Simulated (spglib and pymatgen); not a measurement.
# Cu₂H₃ClO₃: a form to analyse

This cell was written in a non-standard basis with a shifted origin.

```yaml
crystal:
  lattice:
    - [0.00000, 6.95306, 9.18650]
    - [0.00000, 0.00000, 9.18650]
    - [6.08212, 6.95306, 9.18650]
  atoms:
    - { symbol: Cl, position: [0.93905, 0.21146, 0.31527] }
    - { symbol: Cl, position: [0.20003, 0.21146, 0.55429] }
    - { symbol: Cl, position: [0.70003, 0.57448, 0.05429] }
    - { symbol: Cl, position: [0.43905, 0.57448, 0.81527] }
    - { symbol: Cu, position: [0.25427, 0.89995, 0.50005] }
    - { symbol: Cu, position: [0.31954, 0.39297, 0.68478] }
    - { symbol: Cu, position: [0.31954, 0.39297, 0.18478] }
    - { symbol: Cu, position: [0.81954, 0.89297, 0.68478] }
    - { symbol: Cu, position: [0.81954, 0.89297, 0.18478] }
    - { symbol: Cu, position: [0.75427, 0.88599, 0.00005] }
    - { symbol: Cu, position: [0.38481, 0.88599, 0.86951] }
    - { symbol: Cu, position: [0.88481, 0.89995, 0.36951] }
    - { symbol: H, position: [0.86266, 0.18944, 0.89166] }
    - { symbol: H, position: [0.94719, 0.57292, 0.60473] }
    - { symbol: H, position: [0.19189, 0.16812, 0.26483] }
    - { symbol: H, position: [0.77642, 0.59650, 0.47790] }
    - { symbol: H, position: [0.28709, 0.61782, 0.76483] }
    - { symbol: H, position: [0.85199, 0.21302, 0.10473] }
    - { symbol: H, position: [0.44719, 0.61782, 0.10473] }
    - { symbol: H, position: [0.27642, 0.18944, 0.97790] }
    - { symbol: H, position: [0.35199, 0.16812, 0.60473] }
    - { symbol: H, position: [0.69189, 0.21302, 0.76483] }
    - { symbol: H, position: [0.78709, 0.57292, 0.26483] }
    - { symbol: H, position: [0.36266, 0.59650, 0.39166] }
    - { symbol: O, position: [0.45187, 0.12080, 0.61828] }
    - { symbol: O, position: [0.68721, 0.75246, 0.25128] }
    - { symbol: O, position: [0.18721, 0.66514, 0.75128] }
    - { symbol: O, position: [0.32021, 0.66514, 0.11828] }
    - { symbol: O, position: [0.82021, 0.75246, 0.61828] }
    - { symbol: O, position: [0.31887, 0.12080, 0.25128] }
    - { symbol: O, position: [0.42409, 0.14364, 0.83023] }
    - { symbol: O, position: [0.95187, 0.03348, 0.11828] }
    - { symbol: O, position: [0.81887, 0.03348, 0.75128] }
    - { symbol: O, position: [0.71499, 0.14364, 0.03933] }
    - { symbol: O, position: [0.92409, 0.64230, 0.33023] }
    - { symbol: O, position: [0.21499, 0.64230, 0.53933] }
```

Question: Find the space group, the conventional cell and the occupied Wyckoff positions.

Answer: Orthorhombic, point group mmm, Pearson symbol oP36; the primitive cell holds 36 atoms. Sites, in one of the equivalent choices of origin:

Space group Pnma (No. 62); a = 6.082 Å, b = 6.953 Å, c = 9.187 Å, α = β = γ = 90.00°

```json
[
 {"atom": "Cu", "site": "4a", "symmetry": "-1", "x": "0.0000", "y": "0.0000", "z": "0.0000"},
 {"atom": "Cu", "site": "4c", "symmetry": ".m.", "x": "0.1847", "y": "0.2500", "z": "0.2570"},
 {"atom": "H", "site": "4c", "symmetry": ".m.", "x": "0.2069", "y": "0.7500", "z": "0.4535"},
 {"atom": "H", "site": "8d", "symmetry": "1", "x": "0.0801", "y": "0.0476", "z": "0.7276"},
 {"atom": "Cl", "site": "4c", "symmetry": ".m.", "x": "0.1305", "y": "0.2500", "z": "0.5685"},
 {"atom": "O", "site": "4c", "symmetry": ".m.", "x": "0.1454", "y": "0.2500", "z": "0.9993"},
 {"atom": "O", "site": "8d", "symmetry": "1", "x": "0.4335", "y": "0.0658", "z": "0.2937"}
]
```

Structure: Materials Project mp-510547, relaxed with DFT. Worked out with spglib and pymatgen to 0.01 Å.
